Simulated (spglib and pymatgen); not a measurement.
Space group Pnma (No. 62); a = 7.6310 Å, b = 11.2529 Å, c = 13.0481 Å, α = β = γ = 90.00°

| atom | site | symmetry | x | y | z |
|---|---|---|---|---|---|
| Cs | 4c | .m. | 0.0116 | 0.2500 | 0.9469 |
| Cs | 8d | 1 | 0.1083 | 0.0291 | 0.2123 |
| Fe | 8d | 1 | 0.0081 | 0.6327 | 0.4932 |
| S | 4c | .m. | 0.0456 | 0.2500 | 0.6487 |
| S | 4c | .m. | 0.4001 | 0.2500 | 0.1282 |
| S | 8d | 1 | 0.2273 | 0.0117 | 0.4635 |

Primitive lattice vectors (Å):
```
 7.6310   0.0000   0.0000
 0.0000  11.2529   0.0000
 0.0000   0.0000  13.0481
```

### Question
Give the reciprocal lattice vectors (with 2π) and the volume of the Brillouin zone.

### Answer
rows in 1/Å:
```
0.8234  0.0000  0.0000
0.0000  0.5584  0.0000
0.0000  0.0000  0.4815
```

Zone volume 0.2214 Å⁻³.

### Question
How many irreducible k-points remain of a Γ-centred 6×4×4 mesh, with time reversal?

### Answer
36 of 96.

The structure is the DFT-relaxed one (GGA, GGA+U or r2SCAN) of Materials Project entry mp-667308. Worked out with spglib and pymatgen to 0.01 Å.
